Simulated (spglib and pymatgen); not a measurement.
A powder of Cr₂(Co₇B₂)₃ is cubic.

Simulated powder pattern, Cu Kα, λ = 1.54184 Å (kinematic, ideal powder, no thermal factors, no anomalous dispersion; the 18 strongest lines at most, above 1 %, up to 2θ = 90°):

```tsv
2θ (°)	I/Imax (%)
28.50	1.9
29.79	2.8
34.54	6.7
38.77	18
42.64	27
45.36	100
49.64	20
52.08	26
52.88	15
55.98	1.9
58.24	3.3
58.98	6.1
72.84	4.1
75.46	4.6
78.05	19
79.98	13
83.17	6.5
85.08	7.0
```

Task: What lattice and cell parameters give these lines?

Result: With 1/d² = (h² + k² + l²)/a², the values of sin²θ stand in the ratios 11 : 12 : 16 : 20 : 24 : 27 : 32 : 35 : 36 : 40 : 43 : 44 : 64 : 68 : 72 : 75 : 80 : 83. Centring F, a = b = c = 10.388 Å, α = β = γ = 90.00°. Lines: 28.50° (311), 29.79° (222), 34.54° (400), 38.77° (420), 42.64° (422), 45.36° (333)+(511), 49.64° (440), 52.08° (531), 52.88° (600)+(442), 55.98° (620), 58.24° (533), 58.98° (622), 72.84° (800), 75.46° (644)+(820), 78.05° (660)+(822), 79.98° (751)+(555), 83.17° (840), 85.08° (911)+(753). The structure behind the pattern has space group Fm-3m (No. 225); the lines alone need not fix it.

Structure: Materials Project mp-542727, relaxed with DFT. Analysis: spglib and pymatgen, 0.01 Å.
